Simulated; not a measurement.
# Hf2NCl2 MXene bilayer (AB) in a perpendicular field, part 2 of 3

Aim: how the Hf2NCl2 MXene bilayer (AB) screens a field along its normal, and what the field does to its bands. A positive field points along +c.

Plane-wave DFT, PBEsol-D3(BJ), built-in PAW.

So far. Step 2 (Relaxing the slab): The lattice constant a goes from 3.217 to 3.327 Å.

## (3) Atoms held, field 0, start network

A sawtooth potential applies the field, turning back in the middle of the vacuum. With the dipole correction the typed value is the field outside the slab. The induced dipole is small, so the SCF threshold is tight.

The cell differs from the one that the last finished run ended in (c 61.826 → 32.696 Å).

File input.yaml:

```yaml
crystal:
  lattice:
    - [3.3267519962, 0.0, 0.0]
    - [-1.6633759981, 2.8810517408, 0.0]
    - [0.0, 0.0, 32.6958799729]
  atoms:
    - { symbol: Cl, position: [0.3333333333, 0.6666666667, 0.2752640396] }
    - { symbol: Hf, position: [0.6666666667, 0.3333333333, 0.3288603874] }
    - { symbol: "N", position: [0.0, 0.0, 0.3627514064] }
    - { symbol: Hf, position: [0.3333333333, 0.6666666667, 0.3966807577] }
    - { symbol: Cl, position: [0.6666666667, 0.3333333333, 0.4499932384] }
    - { symbol: Cl, position: [0.6666666667, 0.3333333333, 0.5500067611] }
    - { symbol: Hf, position: [0.0, 0.0, 0.6033192417] }
    - { symbol: "N", position: [0.3333333333, 0.6666666667, 0.6372485933] }
    - { symbol: Hf, position: [0.6666666667, 0.3333333333, 0.6711396125] }
    - { symbol: Cl, position: [0.0, 0.0, 0.7247359604] }
kpoints:
  mp_grid: { grid: [18, 18, 1] }
  band_path:
    path: [[0, 0, 0], [0.5, 0, 0], [0.33333333, 0.33333333, 0], [0, 0, 0]]
    npoints: 16
hamiltonian:
  xc: pbesol
  dispersion: d3bj
scf:
  occupations: { method: fermi_dirac, width: 0.02585 }
  convergence: { dr2_threshold: 1.0e-10 }
efield:
  axis: 3
  dipole_correction: true
  ramp_position: 0.97
  ramp_width: 0.06
  amplitude: 0
output:
  dos: { projected: true, e_range: [-6, 5] }
  bader: true
  write_potential: true
  write_density: true
  volumetric_format: npy
  elf: true
```

The run is started by

```sh
dft run input.yaml --threads 4 --pin off --max-ram 12288MiB --backend cpu --events-out ev --progress --plain --runs-dir out
```

Numbers of over 12 decimals in the logs are rounded to 6 here.

Output:

```text
[...]
Crystal: 10 atoms, lattice volume = 313.375 Å³
Basis set: ecut = 420 eV, 6205 PW (Γ)
Bands: 86, of which v1, the nominal top of the filled ones, is band 71 counted from 1 (70 counted from 0)
Symmetry: 6 space group operations
k-points: 37 of 324 (time reversal used)
[...]
SCF iter   1: F=—  HF=-67411.918438 eV  |F-HF|=—  |Δ(HF+E_count)|=         —  Δρ=5.92e-3  dr2=2.61e-1  ethr=1.77e-3  p=-0.000 e·Å  D=-3.99e-10 V/Å  ΔV_dip=0.00 eV  dr2_dipole=7.03e-6  V_vac-E_F(+/−)=4.14/4.14 eV  ⟨swp⟩=8.2  Hψ=14075  notcnv=0  defer=71
efield: sawtooth ramp at fractional position 0.9700 (set: `efield.ramp_position`, or a place that a band, a saddle search or an elastic batch's reference lends), width 0.0600; the density the first Hamiltonian is built on has a dipole p = -0.000 e·Å; the dipole correction subtracts the counter field D = -3.99e-10 V/Å, which shifts the + side's vacuum level by +0.00 eV against the − side's; the planar-averaged density in the ramp window peaks in size at 1.0e-5 e/Å³
[...]
SCF iter   2: F=—  HF=-67411.892599 eV  |F-HF|=—  |Δ(HF+E_count)|=   2.58e-2  Δρ=4.32e-3  dr2=7.41e-2  ethr=1.84e-4  p=0.000 e·Å  D=3.44e-5 V/Å  ΔV_dip=-0.00 eV  dr2_dipole=5.76e-6  V_vac-E_F(+/−)=3.32/3.33 eV  ⟨swp⟩=3.1  Hψ=6062  notcnv=0  defer=302
[...]
SCF iter  10: F=-67411.871600 eV  HF=-67411.871600 eV  |F-HF|=4.37e-11  |Δ(HF+E_count)|=  1.60e-10  Δρ=1.51e-7  dr2=7.31e-11  ethr=1.00e-12  p=0.000 e·Å  D=2.34e-8 V/Å  ΔV_dip=-0.00 eV  dr2_dipole=1.88e-12  V_vac-E_F(+/−)=3.39/3.39 eV  ⟨swp⟩=14.5  Hψ=14378  notcnv=0
SCF 1 converged in 10 iterations: F = -67411.871600 eV  dr2 = 7.31e-11
[...]
NSCF: frozen V_eff on 49 k-points
efield: sawtooth ramp at fractional position 0.9700 (kept from the solve that this one continues, or follows in the run), width 0.0600; the density the first Hamiltonian is built on has a dipole p = 0.000 e·Å; the dipole correction subtracts the counter field D = 2.34e-8 V/Å, which shifts the + side's vacuum level by -0.00 eV against the − side's; the planar-averaged density in the ramp window peaks in size at 8.0e-7 e/Å³
[...]
SCF converged after 10 iterations
Free energy (F): -67411.871600 eV
[...]
Internal energy: -67411.863474 eV  (E = F + TS)
E sigma→0 (E₀):  -67411.867537 eV
Entropy (-TS):   -0.008125 eV (-0.813 meV/atom)
Fermi energy:    6.864815 eV
Dipole field:    D = -0.000001 V/Å  (p = -0.000003 e·Å, saw-weighted, corrected)
Work function:   Φ+ = 3.3908 eV   Φ− = 3.3907 eV
Levels:          The Fermi level and band energies are counted from a zero that moves with the ramp; work functions are not
[...]
--- Band table (eV; the first three rows and the last of 37) ---
  k-point 0: bands = [... 67 lower, 2.6813, 6.1609, 6.1609, 6.1616, 6.1616, 7.2213, 7.3150, 7.6529, ... 11 higher]
  k-point 1: bands = [... 67 lower, 2.6284, 6.0125, 6.0188, 6.2382, 6.2400, 7.2348, 7.3232, 7.8246, ... 11 higher]
  k-point 2: bands = [... 67 lower, 2.4924, 5.6718, 5.6897, 6.4583, 6.4621, 7.2596, 7.3288, 8.0100, ... 11 higher]
  k-point 36: bands = [... 67 lower, 1.3459, 6.6211, 6.6915, 6.6915, 6.7829, 6.8278, 6.8278, 9.2605, ... 11 higher]
--- Bader charges: 10 sites ---
  site symbol  charge [e]  shift [e]
     0     Cl     -0.7001     0.0000
     1     Hf      1.6636     0.0022
     2      N     -1.9239     0.0044
     3     Hf      1.6614     0.0022
     4     Cl     -0.7011     0.0000
     5     Cl     -0.7011     0.0000
     6     Hf      1.6614     0.0022
     7      N     -1.9239     0.0044
     8     Hf      1.6636     0.0022
     9     Cl     -0.7001     0.0000
  estimated error of the sums over rays = 9.2e-4 e
```

Run time: 74 s. Hardware: 4 threads of Arm Neoverse V2, shared host; peak memory 1.5 GiB; 4.8 min of CPU time.

Numbers from this step:

| Quantity | Value |
| --- | --- |
| energy at zero smearing | -67411.8675 eV |
| work function, upper face | 3.391 eV |
| dipole along the normal | -2.51e-6 e·Å |

Running mean over a fixed 2.8 Å (it still follows the layers) of the planar mean; the ramp of the sawtooth is left out. The electron's electrostatic potential energy less the Fermi level by z:

```tsv
z (Å)	electron's electrostatic potential energy less the Fermi level (eV)
4	3.39
5	3.39
6	3.37
7	2.77
8	-1.32
9	-5.30
10	-9.92
11	-10.9
12	-12.2
13	-10.5
14	-9.18
15	-3.98
16	-0.705
17	-1.67
18	-5.48
19	-10.0
20	-11.0
21	-12.2
22	-10.5
23	-9.04
24	-3.82
25	0.0727
26	3.18
27	3.38
28	3.39
29	3.39
```

The density of states has structure finer than the step of the table below, so its rows give means over 0.2 eV, whole bins alone (the curve runs from -6 to 1.99 eV). Peaks (eV: height): -5.75: 20.7, -5.53: 29.2, -5.37: 17.7, 1.80: 11.1.

Table of density of states by energy, zero at the Fermi level; means over each step:

energy (eV), density of states (states/eV a cell) and a bar:
```
     -5.8       14.2 #########################
     -5.6       17.0 ##############################
     -5.4       16.0 ############################
     -5.2        8.7 ###############
     -5.0        8.5 ###############
     -4.8        4.5 ########
     -4.6        1.6 ###
     -4.4        1.3 ##
     -4.2        0.4 #
     -4.0        0.0 
     -3.8        0.0 
     -3.6        0.0 
     -3.4        0.0 
     -3.2        0.1 
     -3.0        1.3 ##
     -2.8        1.5 ###
     -2.6        1.7 ###
     -2.4        1.8 ###
     -2.2        2.0 ####
     -2.0        2.5 ####
     -1.8        2.9 #####
     -1.6        1.9 ###
     -1.4        1.4 ##
     -1.2        1.1 ##
     -1.0        0.9 ##
     -0.8        0.6 #
     -0.6        2.1 ####
     -0.4        3.9 #######
     -0.2        2.7 #####
      0.0        2.4 ####
      0.2        1.9 ###
      0.4        3.4 ######
      0.6        3.0 #####
      0.8        2.5 ####
      1.0        2.6 #####
      1.2        3.6 ######
      1.4        4.6 ########
      1.6        5.7 ##########
      1.8       10.3 ##################
```

Projected DOS per atom over height of the atomic layer and energy from the Fermi level. Layers: Cl Hf N Hf Cl Cl Hf N Hf Cl from below.

Values in states/eV, 22 rows by 10 columns, each cell a mean:
```
0.17 1.72 0.54 1.69 0.16 0.16 1.69 0.54 1.72 0.17
0.12 0.85 0.32 0.85 0.11 0.11 0.85 0.32 0.85 0.12
0.07 0.57 0.19 0.56 0.07 0.07 0.56 0.19 0.57 0.07
0.06 0.53 0.09 0.52 0.06 0.06 0.52 0.09 0.53 0.06
0.07 0.59 0.06 0.60 0.07 0.07 0.60 0.06 0.59 0.07
0.06 0.47 0.05 0.47 0.06 0.06 0.47 0.05 0.47 0.06
0.07 0.75 0.04 0.76 0.07 0.07 0.76 0.04 0.75 0.07
0.02 0.24 0.02 0.24 0.02 0.02 0.24 0.02 0.24 0.02
0.02 0.20 0.03 0.20 0.02 0.02 0.20 0.03 0.20 0.02
0.04 0.32 0.04 0.32 0.04 0.04 0.32 0.04 0.32 0.04
0.08 0.56 0.06 0.56 0.08 0.08 0.56 0.06 0.56 0.08
0.06 0.44 0.04 0.44 0.06 0.06 0.44 0.04 0.44 0.06
0.04 0.37 0.02 0.38 0.04 0.04 0.38 0.02 0.37 0.04
0.03 0.31 0.01 0.32 0.03 0.03 0.32 0.01 0.31 0.03
0.00 0.02 0.00 0.02 0.00 0.00 0.02 0.00 0.02 0.00
0.00 0.00 0.00 0.00 0.00 0.00 0.00 0.00 0.00 0.00
0.00 0.00 0.00 0.00 0.00 0.00 0.00 0.00 0.00 0.00
0.24 0.01 0.08 0.01 0.20 0.20 0.01 0.08 0.01 0.24
0.71 0.09 0.22 0.07 0.65 0.65 0.07 0.22 0.09 0.71
1.42 0.25 0.70 0.23 1.62 1.62 0.23 0.70 0.25 1.42
2.36 0.67 2.63 0.72 2.17 2.17 0.72 2.63 0.67 2.36
1.60 0.55 1.98 0.59 1.52 1.52 0.59 1.98 0.55 1.60
```
Columns: height of the atomic layer (Å) from 9 to 23.7 (not evenly spaced); rows upwards: energy from the Fermi level (eV) from -5.96 to 1.96.

The electronic bands at the labelled points (eV, zero at the Fermi level):

```tsv
point	band 67	band 68	band 69	band 70	band 71	band 72	band 73	band 74
Γ	-4.18	-4.18	-0.70	-0.70	-0.70	-0.70	0.36	0.45
halfway	-4.79	-4.75	-2.24	-2.20	0.38	0.49	0.59	0.60
M	-4.91	-4.87	-3.15	-3.11	1.40	1.42	2.17	2.18
halfway	-5.49	-5.45	-2.13	-2.07	1.03	1.04	1.16	1.21
K	-5.52	-5.52	-0.24	-0.17	-0.17	-0.08	-0.04	-0.04
halfway	-5.25	-5.17	-1.83	-1.74	-0.62	-0.62	1.64	1.82
Γ	-4.18	-4.18	-0.70	-0.70	-0.70	-0.70	0.36	0.45
```

Electrostatic potential energy in the ca plane at fractional y = 0.667, with atoms of Cl and Hf and N within 0.2 Å of it. With pseudopotentials it is smooth inside the atoms' cores, unlike the true potential.

Ten even steps from '0' (-35 eV) to '9' (10 eV), each cell a mean:
```
99999999999999999987657888888888889999998887
99999999999999999987556788888887789999988787
99999999999999998887667888777888899999998888
99999999999999865688888876334788999999999998
99999999999998510168888862001479999999999999
99999999999998200048999851010378999999999999
99999999999998300058999861000378999999999999
99999999999999732478888874112689999999999999
99999999999999988888778887656888999999999888
```
Columns run along c (16.0 Å, from fractional 0.10 to 0.59 of the cell; values clipped at the 3rd and 97th percentile), rows up along a (3.3 Å). Atoms in or near the plane, at fractional coordinates: Cl at (0.28, 0.33), Hf at (0.40, 0.33).

ELF in the ca plane at fractional y = 0.667, with atoms of Cl and Hf and N within 0.2 Å of it. It is the smooth field of the valence electrons, not physical close to the nuclei.

Values, 5 rows by 16 columns, each cell a mean:
```
0.00 0.00 0.00 0.00 0.00 0.01 0.09 0.18 0.18 0.23 0.47 0.18 0.62 0.74 0.15 0.56
0.00 0.00 0.00 0.00 0.00 0.07 0.44 0.58 0.20 0.21 0.31 0.21 0.46 0.60 0.10 0.42
0.00 0.00 0.00 0.00 0.01 0.29 0.83 0.76 0.45 0.26 0.39 0.74 0.21 0.14 0.02 0.07
0.00 0.00 0.00 0.00 0.01 0.33 0.85 0.62 0.51 0.29 0.47 0.80 0.21 0.05 0.01 0.02
0.00 0.00 0.00 0.00 0.00 0.16 0.68 0.78 0.27 0.21 0.28 0.39 0.31 0.43 0.06 0.26
```
Columns run along c (16.0 Å, from fractional 0.06 to 0.55 of the cell), rows up along a (3.3 Å). Atoms in or near the plane, at fractional coordinates: Cl at (0.28, 0.33), Hf at (0.40, 0.33).

Valence density in the ca plane at fractional y = 0.667, with atoms of Cl and Hf and N within 0.2 Å of it. It is the smooth field of the valence electrons, not physical close to the nuclei.

Ten steps, logarithmic in the rise over the least value, from '0' (0 e/Å³) to '9' (29 e/Å³), each cell a mean:
```
00000000000000000011222221111112210000012221
00000000000000000011232221111112210000012221
00000000000000011111221111111111110000011211
00000000000000223211111112443111100000001110
00000000000001344321111125786310000000000000
00000000000002332431101136998410000000000000
00000000000002333431101126897410000000000000
00000000000001233321111113665211000000000000
00000000000000112211111111222111110000001111
```
Columns run along c (16.0 Å, from fractional 0.10 to 0.59 of the cell), rows up along a (3.3 Å). Atoms in or near the plane, at fractional coordinates: Cl at (0.28, 0.33), Hf at (0.40, 0.33).

The work function of the upper face is 3.39 eV.

## (4) Single point, field 0.1 V/Å

Edit input.yaml of step 3 so:

```diff
@@ -30,8 +30,6 @@
   dipole_correction: true
-  ramp_position: 0.97
-  ramp_width: 0.06
-  amplitude: 0
+  ramp_position: 0.9609
+  ramp_width: 0.0783
+  amplitude: 0.1
 output:
-  dos: { projected: true, e_range: [-6, 5] }
-  bader: true
   write_potential: true
@@ -39,2 +37 @@
   volumetric_format: npy
-  elf: true
```

Output:

```text
[...]
Crystal: 10 atoms, lattice volume = 313.375 Å³
Basis set: ecut = 420 eV, 6205 PW (Γ)
Bands: 86, of which v1, the nominal top of the filled ones, is band 71 counted from 1 (70 counted from 0)
Symmetry: 6 space group operations
k-points: 37 of 324 (time reversal used)
[...]
k-point 0: bands = [... 67 lower, 2.6835, 6.1603, 6.1603, 6.1616, 6.1616, 7.2207, 7.3147, 7.6523, ... 11 higher]
  k-point 1: bands = [... 67 lower, 2.6306, 6.0121, 6.0185, 6.2376, 6.2398, 7.2342, 7.3229, 7.8240, ... 11 higher]
  k-point 2: bands = [... 67 lower, 2.4947, 5.6714, 5.6895, 6.4578, 6.4619, 7.2591, 7.3285, 8.0090, ... 11 higher]
  k-point 36: bands = [... 67 lower, 1.3463, 6.6207, 6.6880, 6.6943, 6.7825, 6.8236, 6.8313, 9.2532, ... 11 higher]
[key lines of the parts left out:]
SCF converged after 13 iterations
Free energy (F): -67411.875858 eV
Fermi energy:    6.864459 eV
Dipole field:    D = 0.049178 V/Å  (p = 0.085168 e·Å, saw-weighted, corrected)
```

It took 63 s on 4 threads; peak memory 1.5 GiB.

The dipole is 0.0852 e·Å.

## (5) Single point, field -0.1 V/Å

Edit input.yaml of step 4 so:

```diff
@@ -32,3 +32,3 @@
   ramp_width: 0.0783
-  amplitude: 0.1
+  amplitude: -0.1
 output:
```

Output:

```text
[...]
Crystal: 10 atoms, lattice volume = 313.375 Å³
Basis set: ecut = 420 eV, 6205 PW (Γ)
Bands: 86, of which v1, the nominal top of the filled ones, is band 71 counted from 1 (70 counted from 0)
Symmetry: 6 space group operations
k-points: 37 of 324 (time reversal used)
[...]
k-point 0: bands = [... 67 lower, 2.6836, 6.1604, 6.1604, 6.1617, 6.1617, 7.2208, 7.3149, 7.6525, ... 11 higher]
  k-point 1: bands = [... 67 lower, 2.6308, 6.0123, 6.0187, 6.2378, 6.2400, 7.2344, 7.3231, 7.8241, ... 11 higher]
  k-point 2: bands = [... 67 lower, 2.4948, 5.6715, 5.6896, 6.4580, 6.4620, 7.2592, 7.3287, 8.0092, ... 11 higher]
  k-point 36: bands = [... 67 lower, 1.3464, 6.6209, 6.6882, 6.6944, 6.7827, 6.8237, 6.8315, 9.2534, ... 11 higher]
[key lines of the parts left out:]
SCF converged after 13 iterations
Free energy (F): -67411.875858 eV
Fermi energy:    6.864625 eV
Dipole field:    D = -0.049178 V/Å  (p = -0.085167 e·Å, saw-weighted, corrected)
```

The job ended after 62 s (4 threads; peak memory 1.4 GiB; 4.1 min of CPU time).

The dipole is -0.0852 e·Å.

## (6) Atoms held, field 0.5 V/Å

Edit input.yaml of step 5 so:

```diff
@@ -30,5 +30,5 @@
   dipole_correction: true
-  ramp_position: 0.9609
-  ramp_width: 0.0783
-  amplitude: -0.1
+  ramp_position: 0.9109
+  ramp_width: 0.1782
+  amplitude: 0.5
 output:
```

Output:

```text
[...]
Crystal: 10 atoms, lattice volume = 313.375 Å³
Basis set: ecut = 420 eV, 6205 PW (Γ)
Bands: 86, of which v1, the nominal top of the filled ones, is band 71 counted from 1 (70 counted from 0)
Symmetry: 6 space group operations
k-points: 37 of 324 (time reversal used)
[...]
k-point 0: bands = [... 67 lower, 2.7129, 6.1517, 6.1517, 6.1572, 6.1572, 7.2069, 7.3091, 7.6401, ... 11 higher]
  k-point 1: bands = [... 67 lower, 2.6602, 6.0037, 6.0140, 6.2292, 6.2354, 7.2209, 7.3178, 7.8094, ... 11 higher]
  k-point 2: bands = [... 67 lower, 2.5250, 5.6630, 5.6848, 6.4495, 6.4574, 7.2467, 7.3237, 7.9780, ... 11 higher]
  k-point 36: bands = [... 67 lower, 1.3428, 6.6142, 6.6692, 6.7003, 6.7760, 6.8014, 6.8400, 9.2186, ... 11 higher]
[key lines of the parts left out:]
SCF converged after 14 iterations
Free energy (F): -67411.978083 eV
Fermi energy:    6.857750 eV
Dipole field:    D = 0.246008 V/Å  (p = 0.426042 e·Å, saw-weighted, corrected)
```

It took 64 s on 4 threads; peak memory 1.4 GiB.

The dipole is 0.426 e·Å.

## (7) Single point, field -0.3 V/Å

Edit input.yaml of step 6 so:

```diff
@@ -30,6 +30,8 @@
   dipole_correction: true
-  ramp_position: 0.9109
-  ramp_width: 0.1782
-  amplitude: 0.5
+  ramp_position: 0.9587
+  ramp_width: 0.0827
+  amplitude: -0.3
 output:
+  dos: { projected: true, e_range: [-6, 5] }
+  bader: true
   write_potential: true
@@ -37 +39,2 @@
   volumetric_format: npy
+  elf: true
```

Output:

```text
[...]
Crystal: 10 atoms, lattice volume = 313.375 Å³
Basis set: ecut = 420 eV, 6205 PW (Γ)
Bands: 86, of which v1, the nominal top of the filled ones, is band 71 counted from 1 (70 counted from 0)
Symmetry: 6 space group operations
k-points: 37 of 324 (time reversal used)
[...]
--- Bader charges: 10 sites ---
  site symbol  charge [e]  shift [e]
     0     Cl     -0.6903     0.0000
     1     Hf      1.6704     0.0022
     2      N     -1.9242     0.0044
     3     Hf      1.6611     0.0022
     4     Cl     -0.7010     0.0000
     5     Cl     -0.7012     0.0000
     6     Hf      1.6619     0.0022
     7      N     -1.9236     0.0044
     8     Hf      1.6567     0.0022
     9     Cl     -0.7099     0.0000
  estimated error of the sums over rays = 9.2e-4 e
[key lines of the parts left out:]
SCF converged after 13 iterations
Free energy (F): -67411.909928 eV
Fermi energy:    6.862574 eV
Dipole field:    D = -0.147556 V/Å  (p = -0.255541 e·Å, saw-weighted, corrected)
```

Elapsed: 80 s, on 4 threads; peak memory 1.5 GiB.

The dipole is -0.256 e·Å.

## (8) Response, atoms held

This step: plane-wave DFT, PBEsol-D3(BJ), built-in PAW; response to a field along the normal, atoms held.

The dipoles give the slope, and the difference of two potentials shows where the field is screened.

This step gave:

* equivalent conductor thickness p/(ε₀AE): 16.08 Å
* distance between the outer atoms: 14.70 Å

Dipole of the cell against applied field:

```tsv
applied field (V/Å)	dipole of the cell (e·Å)
-0.300	-0.256
-0.100	-0.0852
0.000	-2.5e-6
0.100	0.0852
0.500	0.426
```

Local field over the applied field, running mean. From the potentials at -0.1 and 0.1 V/Å; running mean over 2.5 Å. Table of local field over applied field by z:

```tsv
z (Å)	local field over applied field
5	0.998
6	0.983
7	0.865
8	0.551
9	0.249
10	0.109
11	0.0619
12	0.00408
13	-0.00402
14	-3.3e-4
15	-0.00310
16	-0.00602
17	-0.00498
18	-0.00236
19	-6.8e-4
20	-0.00375
21	0.0167
22	0.0769
23	0.134
24	0.326
25	0.657
26	0.924
27	0.992
28	0.999
```

Electrons, planar mean, per unit field. Table of induced electron density by z:

```tsv
z (Å)	induced electron density (e/Å³ per V/Å)
4.5	2.0e-6
5.0	6.6e-6
5.5	2.1e-5
6.0	7.0e-5
6.5	2.2e-4
7.0	6.8e-4
7.5	0.00188
8.0	0.00360
8.5	0.00272
9.0	9.0e-4
9.5	-4.8e-4
10.0	-4.8e-4
10.5	0.00117
11.0	6.6e-4
11.5	1.3e-4
12.0	1.0e-4
12.5	-1.3e-4
13.0	-4.7e-5
13.5	1.0e-4
14.0	-5.4e-5
14.5	-4.4e-5
15.0	6.7e-5
15.5	5.2e-5
16.0	2.5e-5
16.5	-1.1e-5
17.0	-4.5e-5
17.5	-5.8e-5
18.0	-1.6e-5
18.5	7.6e-5
19.0	-4.1e-5
19.5	-4.1e-5
20.0	9.9e-5
20.5	8.9e-5
21.0	-1.8e-4
21.5	-2.4e-4
22.0	-0.00128
22.5	-2.9e-4
23.0	9.2e-4
23.5	-3.1e-4
24.0	-0.00188
24.5	-0.00373
25.0	-0.00259
25.5	-0.00104
26.0	-3.5e-4
26.5	-1.1e-4
27.0	-3.4e-5
27.5	-1.0e-5
28.0	-3.2e-6
```

By hand: between -0.1 and 0.1 V/Å the dipole changes by 0.1703 e·Å, a slope of 0.8517 e·Å²/V. A perfect conductor of thickness t has p = ε₀AEt, so t = 180.95 × 0.8517 / 9.585 = 16.08 Å (e/ε₀ = 180.95 V·Å, A in Å²).

The induced dipole is that of a conductor 16.08 Å thick.

(Continued in part 3 of 3.)

[Logs are printed without paths, hosts, clocks, repeated set-up lines and the standing remarks that a program may print on its own settings, such as how far it seeks lower states.]

[Hosts, paths, dates, database ids (printed as entryN), source tags and the programs' standing remarks are cut or masked in the printed files.]

[Maps of the electrostatic potential energy from the program leave out the sawtooth potential of an applied field or a dipole correction, so their vacuum need not be flat; planar profiles and work functions include it.]

[The density of states shown here was stored with 400 of the rows of the run's finer table, so its peaks can read low, often by over a quarter, or be missed, and its means over a window can be off by a tenth or more.]
